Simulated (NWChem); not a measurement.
C$_{2}$H$_{5}$InO; SMILES [CH]([InH][OH])=C

```xyz
9

In    -0.3109    -0.4406     0.0000
H     -1.4666    -1.7079     0.0000
C     -0.4532     1.6987     0.0000
C      0.6357     2.4767     0.0000
H     -1.4365     2.1858     0.0000
H      0.5735     3.5730     0.0000
H      1.6527     2.0657     0.0000
O      1.5711    -1.1410     0.0000
H      2.2458    -0.4538     0.0000
```
Atoms are numbered in this order, from 1.

Program: NWChem. The geometry was optimised at PBE0/def2-SVP. def2 effective core potentials on In; no spin-orbit coupling. Level MN15/def2-SVP: energy and gradient on several grids; changes count from the extra-fine grid, which is no exact limit either.

Q: Which is the coarsest grid (medium; xcoarse; coarse; fine; xfine) from which on the energy stays within 50 μHa and each gradient component within 100 μHa/bohr of xfine?

A: fine.
```csv
grid,size of the energy change (μHa),largest change of a gradient component (μHa/bohr),"time, medium = 1 (rough)"
xcoarse,4000,10000,about 1
coarse,800,800,about 1
medium,< 10,200,about 1
fine,< 10,< 30,about 1
xfine,< 10,< 30,2
```
